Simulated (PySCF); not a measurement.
Gas-phase reaction: 6 F₂ + C₃H₄ (propyne) = 3 CF₄ + 4 H

Energies from PySCF, thermal terms from the rigid-rotor harmonic-oscillator model, ideal gas at 1 bar. 'Table' is the NASA 1993 thermochemical table (part measured, part estimated). † marks an energy on the PBE0/def2-TZVP geometry and frequencies; other levels use their own. CCSD(T) freezes the core. 6-31G* has spherical d functions here. Open shells (unrestricted): H (multiplicity 2); the rest are closed-shell singlets. B3LYP is the form with VWN-RPA correlation. CCSD(T) isn't extrapolated to the basis-set limit.

CCSD(T)/def2-SVP† gives ΔH°(298 K) = -2237.1 kJ.

### Question
What does B3LYP/6-31G* give, and where does the table lie?

### Answer
B3LYP/6-31G*: -2137.7 kJ. Table: -2111.9 kJ.
